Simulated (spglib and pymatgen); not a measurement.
```yaml
crystal:
  lattice:
    - [5.62317, 0.00000, 0.00000]
    - [-1.17896, 5.52168, 0.00000]
    - [-2.76342, -2.29328, 7.61151]
  atoms:
    - { symbol: Na, position: [0.69340, 0.48650, 0.90390] }
    - { symbol: Na, position: [0.30660, 0.51350, 0.09610] }
    - { symbol: Na, position: [0.87850, 0.49130, 0.29270] }
    - { symbol: Na, position: [0.12150, 0.50870, 0.70730] }
    - { symbol: Na, position: [0.69660, 0.00150, 0.39720] }
    - { symbol: Na, position: [0.30340, 0.99850, 0.60280] }
    - { symbol: Na, position: [0.50000, 0.50000, 0.50000] }
    - { symbol: Na, position: [0.50000, 0.00000, 0.00000] }
    - { symbol: W, position: [0.89770, 0.99690, 0.79260] }
    - { symbol: W, position: [0.10230, 0.00310, 0.20740] }
    - { symbol: O, position: [0.24160, 0.21400, 0.84390] }
    - { symbol: O, position: [0.75840, 0.78600, 0.15610] }
    - { symbol: O, position: [0.90740, 0.77860, 0.59740] }
    - { symbol: O, position: [0.09260, 0.22140, 0.40260] }
    - { symbol: O, position: [0.43720, 0.22150, 0.24170] }
    - { symbol: O, position: [0.56280, 0.77850, 0.75830] }
    - { symbol: O, position: [0.07780, 0.80630, 0.96300] }
    - { symbol: O, position: [0.92220, 0.19370, 0.03700] }
    - { symbol: O, position: [0.26060, 0.78850, 0.31690] }
    - { symbol: O, position: [0.73940, 0.21150, 0.68310] }
```

Task: Compute the reciprocal basis b1, b2, b3 (a_i·b_j = 2π δ_ij).

Result: rows in 1/Å:
```
1.1174  0.2386  0.4776
0.0000  1.1379  0.3428
0.0000  0.0000  0.8255
```

Zone volume 1.050 Å⁻³.

Task: Reduce the Γ-centred 10×8×6 Monkhorst–Pack mesh by symmetry and time reversal: how many points are left?

Result: 244 of 480.

Structure: Materials Project mp-19334, relaxed with DFT. (spglib and pymatgen; tolerance 0.01 Å.)
